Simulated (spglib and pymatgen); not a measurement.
Nd2Te3: a form to analyse

The cell below is in an arbitrary setting: basis, origin, orientation and order of atoms are not standard.

```cif
data_Nd8Te12
_chemical_formula_sum 'Nd8 Te12'
_space_group_name_H-M_alt 'P 1'
_space_group_IT_number 1
_cell_length_a 12.86637
_cell_length_b 12.07680
_cell_length_c 12.35619
_cell_angle_alpha 90.000
_cell_angle_beta 90.000
_cell_angle_gamma 20.177
loop_
_space_group_symop_operation_xyz
  'x, y, z'
loop_
_atom_site_label
_atom_site_type_symbol
_atom_site_fract_x
_atom_site_fract_y
_atom_site_fract_z
_atom_site_occupancy
Nd1 Nd 0.72091 0.74523 0.58904 1
Nd2 Nd 0.72091 0.87011 0.08904 1
Nd3 Nd 0.22091 0.87011 0.62138 1
Nd4 Nd 0.22091 0.74523 0.12138 1
Nd5 Nd 0.72091 0.55935 0.90916 1
Nd6 Nd 0.22091 0.55935 0.80126 1
Nd7 Nd 0.22091 0.05599 0.30126 1
Nd8 Nd 0.72091 0.05599 0.40916 1
Te1 Te 0.22091 0.18125 0.06253 1
Te2 Te 0.72091 0.50075 0.48666 1
Te3 Te 0.22091 0.50075 0.22376 1
Te4 Te 0.22091 0.75495 0.37963 1
Te5 Te 0.72091 0.11459 0.98666 1
Te6 Te 0.72091 0.18125 0.64789 1
Te7 Te 0.72091 0.43409 0.14789 1
Te8 Te 0.22091 0.43409 0.56253 1
Te9 Te 0.22091 0.11459 0.72376 1
Te10 Te 0.22091 0.86039 0.87963 1
Te11 Te 0.72091 0.86039 0.83079 1
Te12 Te 0.72091 0.75495 0.33079 1
```

Question: Find the space group, the conventional cell and the occupied Wyckoff positions.

Answer: Orthorhombic, point group mmm, Pearson symbol oP20; the primitive cell holds 20 atoms. Sites, in one of the equivalent choices of origin:

Space group Pnma (No. 62); a = 12.3562 Å, b = 4.4379 Å, c = 12.0768 Å, α = β = γ = 90.00°

```json
[
 {"atom": "Nd", "site": "4c", "symmetry": ".m.", "x": "0.1961", "y": "0.2500", "z": "0.0017"},
 {"atom": "Nd", "site": "4c", "symmetry": ".m.", "x": "0.0162", "y": "0.2500", "z": "0.3124"},
 {"atom": "Te", "site": "4c", "symmetry": ".m.", "x": "0.0427", "y": "0.7500", "z": "0.1236"},
 {"atom": "Te", "site": "4c", "symmetry": ".m.", "x": "0.2744", "y": "0.2500", "z": "0.3027"},
 {"atom": "Te", "site": "4c", "symmetry": ".m.", "x": "0.1186", "y": "0.2500", "z": "0.5569"}
]
```

Structure: Materials Project mp-16380, relaxed with DFT. Worked out with spglib and pymatgen to 0.01 Å.
